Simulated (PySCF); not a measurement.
BHN, SMILES [B]=N (connectivity only; charge and spin as stated), charge +1, multiplicity 1. The structure is a stationary point at r2SCAN-D4/def2-TZVPD. The multiplicity is an assumed one; other spin states were not compared. The isomer is the one that the SMILES or the coordinates give; other isomers of the formula were not compared.

TDA-LC-ωPBE/def2-TZVPD run with PySCF puts the lowest singlet excitations at 1.13, 1.13, 7.47, 7.68, 7.68, 8.05 eV.

### Question
What are the lowest excitation roots from ADC(2)/aug-cc-pVDZ in PySCF? (The exact figures need the calculation; the answer reports its results.)

### Answer
0.09, 0.09, 6.46, 7.89, 8.16, 8.16 eV. S1 differs by -1.04 eV (second minus first; roots are paired by order, and the bases may differ).
